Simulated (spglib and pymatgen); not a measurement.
A powder of EuSi₂ is tetragonal.

Simulated powder pattern, Ag Kα, λ = 0.560885 Å (kinematic, ideal powder, no thermal factors, no anomalous dispersion; the 18 strongest lines at most, above 1 %, up to 2θ = 30°):

| 2θ (°) | I/Imax (%) |
|---|---|
| 7.88 | 38 |
| 9.40 | 19 |
| 10.31 | 48 |
| 11.63 | 100 |
| 13.97 | 39 |
| 15.06 | 34 |
| 17.02 | 12 |
| 17.72 | 9.5 |
| 17.79 | 15 |
| 18.15 | 19 |
| 18.29 | 22 |
| 20.60 | 26 |
| 21.37 | 13 |
| 23.67 | 17 |
| 24.39 | 25 |
| 25.62 | 6.8 |
| 26.00 | 11 |
| 29.85 | 8.3 |

Problem. Index the lines and give the lattice centring and cell parameters.

Solution. Centring I, a = b = 4.279 Å, c = 13.685 Å, α = β = γ = 90.00°. Lines: 7.88° (101), 9.40° (004), 10.31° (103), 11.63° (112), 13.97° (105), 15.06° (200), 17.02° (211), 17.72° (116), 17.79° (204), 18.15° (107), 18.29° (213), 20.60° (215), 21.37° (220), 23.67° (217), 24.39° (312), 25.62° (305), 26.00° (1 1 10), 29.85° (325). The structure behind the pattern has space group I4₁/amd, origin choice 1 (No. 141); the lines alone need not fix it.

Coordinates from mp-1072248 of the Materials Project (computed, not measured). By spglib and pymatgen, symprec 0.01 Å.
